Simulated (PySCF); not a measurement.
Gas-phase reaction: 2 HCHO (formaldehyde) + 2 C₂H₂ (acetylene) → 2 CO + C₄H₈ (isobutene)

Energies from PySCF (xtb for GFN2), thermal terms from the rigid-rotor harmonic-oscillator model, ideal gas at 1 bar. Table values come from the NASA 1993 polynomials. † marks an energy on the PBE0/def2-TZVP geometry and frequencies; other levels use their own. CCSD(T) freezes the core. All species are closed-shell singlets. CCSD(T) isn't extrapolated to the basis-set limit.

Levels: a) CCSD(T)/def2-SVP†; b) GFN2-xTB; c) M06-2X/def2-TZVP†; d) BLYP/def2-TZVP†.

Q: Order the levels by the distance of their ΔH°(298 K) from the table for this reaction, closest first.

A: c (-7 kJ), a (-41 kJ), d (+62 kJ), b (+261 kJ)

The table gives -477 kJ. The order holds for this reaction alone, and for the 1993 entries, some of which have been revised since.
